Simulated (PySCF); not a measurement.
Gas-phase reaction: 2 H3SiNH2 ⇌ N2H2 + 2 SiH + 3 H2

Method: PySCF energies plus ideal-gas RRHO corrections (1 bar). † marks an energy on the PBE0/def2-TZVP geometry and frequencies; other levels use their own. MP2 freezes the core. 6-31G* has spherical d functions here. Open shells (unrestricted): SiH (multiplicity 2, electronic degeneracy 4); the rest are closed-shell singlets. Spin-orbit splitting is ignored; it lowers the true energy and changes the entropy of SiH. B3LYP is the form with VWN-RPA correlation. H3SiNH2: computed as isolated molecules; such fragments, hydroxides, amides, oligomers or adducts are transient or little studied in the gas. MP2 isn't extrapolated to the basis-set limit; its ΔH°(298 K) is 1014.4 kJ in def2-SVP and 1076.7 kJ in def2-TZVPP. The harmonic model lacks anharmonicity and excited electronic states, which grow with temperature; levels with a mode under 35 cm⁻¹ are left out. Internal rotation in H3SiNH2 is treated as a harmonic vibration of one conformer, which makes the entropy rough.

```json
[
 {"level": "B3LYP/6-31G*", "ΔE electronic, kJ": "1007", "ΔH°(298 K), kJ": "947", "ΔS°(298 K), J/K": "481", "ΔG°(1800 K), kJ": "69"},
 {"level": "B3LYP/def2-TZVP†", "ΔE electronic, kJ": "1055", "ΔH°(298 K), kJ": "995", "ΔS°(298 K), J/K": "477", "ΔG°(1800 K), kJ": "126"},
 {"level": "BLYP/def2-TZVP†", "ΔE electronic, kJ": "994", "ΔH°(298 K), kJ": "934", "ΔS°(298 K), J/K": "477", "ΔG°(1800 K), kJ": "65"},
 {"level": "MP2/def2-TZVPP†", "ΔE electronic, kJ": "1136", "ΔH°(298 K), kJ": "1077", "ΔS°(298 K), J/K": "477", "ΔG°(1800 K), kJ": "208"},
 {"level": "PBE0/def2-QZVP†", "ΔE electronic, kJ": "1116", "ΔH°(298 K), kJ": "1057", "ΔS°(298 K), J/K": "477", "ΔG°(1800 K), kJ": "187"},
 {"level": "PBE0/def2-SVP†", "ΔE electronic, kJ": "1099", "ΔH°(298 K), kJ": "1040", "ΔS°(298 K), J/K": "477", "ΔG°(1800 K), kJ": "170"},
 {"level": "r2SCAN/def2-TZVP†", "ΔE electronic, kJ": "1119", "ΔH°(298 K), kJ": "1060", "ΔS°(298 K), J/K": "477", "ΔG°(1800 K), kJ": "191"},
 {"level": "LDA/def2-TZVP†", "ΔE electronic, kJ": "1223", "ΔH°(298 K), kJ": "1163", "ΔS°(298 K), J/K": "477", "ΔG°(1800 K), kJ": "294"},
 {"level": "ωB97M-V/def2-TZVP†", "ΔE electronic, kJ": "1104", "ΔH°(298 K), kJ": "1045", "ΔS°(298 K), J/K": "477", "ΔG°(1800 K), kJ": "176"}
]
```
ΔH° is lowest at BLYP/def2-TZVP† and highest at LDA/def2-TZVP†. No reference value is set beside these.
